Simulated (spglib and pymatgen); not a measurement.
Space group Fm-3m (No. 225); a = 11.3261 Å, b = 11.3261 Å, c = 11.3261 Å, α = 90.00°, β = 90.00°, γ = 90.00°

```
atom  site  symmetry       x       y       z
----  ----  --------  ------  ------  ------
Nb     24e      4m.m  0.0000  0.0000  0.2965
Co     32f       .3m  0.1198  0.1198  0.1198
Co     32f       .3m  0.3324  0.3324  0.3324
Ge     24d      m.mm  0.0000  0.2500  0.2500
Ge      4a      m-3m  0.0000  0.0000  0.0000
```

Task: Compute the powder pattern for Cu Kα radiation (λ = 1.54184 Å).

Result: Simulated powder pattern, Cu Kα, λ = 1.54184 Å (kinematic, ideal powder, no thermal factors, no anomalous dispersion; the 30 strongest lines at most, above 1 %, up to 2θ = 90°):

```tsv
2θ (°)	d (Å)	I/Imax (%)	hkl
13.54	6.539	1.3	(111)
15.65	5.663	2.1	(200)
22.20	4.004	1.6	(220)
26.09	3.415	1.8	(311)
31.60	2.832	3.9	(400)
34.52	2.598	9.1	(331)
35.44	2.533	2.7	(420)
38.96	2.312	21	(422)
41.43	2.180	62	(333)+(511)
45.29	2.002	100	(440)
47.49	1.914	14	(531)
48.21	1.888	11	(600)+(442)
51.00	1.791	4.6	(620)
53.02	1.727	3.2	(533)
53.68	1.707	7.8	(622)
58.17	1.586	3.6	(711)+(551)
63.04	1.475	9.0	(731)+(553)
65.98	1.416	7.1	(800)
67.72	1.384	4.7	(733)
70.56	1.335	14	(822)+(660)
72.24	1.308	6.8	(555)+(751)
75.01	1.266	2.3	(840)
76.65	1.243	8.2	(753)+(911)
77.19	1.236	5.4	(842)
80.98	1.187	3.9	(931)
83.66	1.156	13	(844)
85.26	1.138	14	(933)+(771)
85.79	1.133	2.1	(860)+(10 0 0)
87.92	1.111	2.2	(862)+(10 2 0)
89.51	1.095	8.5	(773)+(951)
```

Coordinates from mp-580140 of the Materials Project (computed, not measured). Worked out with spglib and pymatgen to 0.01 Å.
